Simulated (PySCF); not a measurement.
Gas-phase reaction: SnBr4 + 2 F ⇌ SnF2 + 2 Br2

Energies from PySCF (xtb for GFN2), thermal terms from the rigid-rotor harmonic-oscillator model, ideal gas at 1 bar. † marks an energy on the PBE0/def2-TZVP geometry and frequencies; other levels use their own. MP2 freezes the core. Open shells (unrestricted): F (multiplicity 2, electronic degeneracy 6); the rest are closed-shell singlets. GFN2 has no spin-polarisation term. Spin-orbit splitting is ignored; it lowers the true energy and changes the entropy of F. B3LYP is the form with VWN-RPA correlation. Sn: scalar-relativistic def2 core potential, no spin-orbit coupling. Br: all electrons, no relativistic terms. MP2 isn't extrapolated to the basis-set limit; its ΔH°(298 K) is -197.9 kJ in def2-SVP and -281.7 kJ in def2-TZVPP. The harmonic model lacks anharmonicity and excited electronic states, which grow with temperature; levels with a mode under 35 cm⁻¹ are left out. Soft modes under 120 cm⁻¹ make the harmonic entropy rough for SnBr4.

ΔH° and ΔS° at 298 K: B3LYP/def2-TZVP† -333 kJ, 37 J/K; BLYP/def2-TZVP† -403 kJ, 37 J/K; GFN2-xTB -468 kJ, 30 J/K; MP2/def2-SVP† -198 kJ, 37 J/K; PBE/def2-SVP -341 kJ, 35 J/K.

Question: With the heat capacities included, give log10 K (1 bar) at 500, 800, 1000, 1400, 2500 K from B3LYP/def2-TZVP†, BLYP/def2-TZVP†, GFN2-xTB, MP2/def2-SVP†, PBE/def2-SVP.

Answer: 
| T (K) | B3LYP/def2-TZVP† | BLYP/def2-TZVP† | GFN2-xTB | MP2/def2-SVP† | PBE/def2-SVP |
|---|---|---|---|---|---|
| 500 | 36.6 | 43.9 | 50.4 | 22.5 | 37.3 |
| 800 | 23.3 | 27.8 | 31.8 | 14.4 | 23.7 |
| 1000 | 18.8 | 22.4 | 25.5 | 11.7 | 19.1 |
| 1400 | 13.6 | 16.2 | 18.3 | 8.5 | 13.8 |
| 2500 | 7.6 | 9.1 | 10.2 | 4.8 | 7.7 |
